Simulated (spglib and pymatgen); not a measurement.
Space group P2₁/c (No. 14); a = 8.8276 Å, b = 5.4889 Å, c = 12.3815 Å, α = γ = 90.00°, β = 99.40°

```
atom  site  symmetry       x       y       z
----  ----  --------  ------  ------  ------
Tl      4e         1  0.3128  0.7222  0.1468
Tl      4e         1  0.0102  0.7485  0.3842
Cu      4e         1  0.5132  0.3044  0.0767
As      4e         1  0.2856  0.2497  0.3705
O       4e         1  0.4152  0.3954  0.3032
O       4e         1  0.7023  0.4313  0.1464
O       4e         1  0.3218  0.1840  0.0103
O       4e         1  0.0992  0.3301  0.3196
```

Q: Compute the powder pattern for neutron radiation (λ = 1.5401 Å).

A: Simulated powder pattern, neutron, λ = 1.5401 Å (kinematic, ideal powder, no thermal factors, coherent scattering alone; the 30 strongest lines at most, above 1 %, up to 2θ = 90°):

| 2θ (°) | I/Imax (%) | hkl |
|---|---|---|
| 10.15 | 33 | (100) |
| 16.29 | 29 | (-1 0 2) |
| 28.25 | 100 | (-2 1 2) |
| 29.21 | 36 | (004) |
| 30.76 | 27 | (300) |
| 31.60 | 25 | (212) |
| 31.96 | 16 | (-2 1 3) |
| 32.59 | 49 | (020) |
| 33.43 | 15 | (021) |
| 33.54 | 48 | (014) |
| 33.65 | 17 | (-1 1 4) |
| 35.38 | 16 | (121) |
| 36.87 | 22 | (-2 1 4) |
| 39.98 | 23 | (312)+(-1 2 3) |
| 44.33 | 19 | (024) |
| 46.49 | 14 | (304) |
| 49.03 | 23 | (-2 1 6) |
| 49.49 | 28 | (412) |
| 54.95 | 21 | (-5 1 2) |
| 55.53 | 46 | (-2 3 2) |
| 57.53 | 20 | (232) |
| 59.49 | 17 | (306) |
| 64.03 | 17 | (-3 0 8) |
| 66.87 | 20 | (-5 1 6)+(-4 3 2) |
| 74.96 | 20 | (-5 3 2) |
| 79.24 | 15 | (532)+(-1 1 10) |
| 81.61 | 14 | (-3 4 4) |
| 83.47 | 24 | (1 1 10) |
| 83.93 | 16 | (328) |
| 87.07 | 15 | (-7 2 4)+(-4 4 4) |

Coordinates from mp-558338 of the Materials Project (computed, not measured). (spglib and pymatgen; tolerance 0.01 Å.)
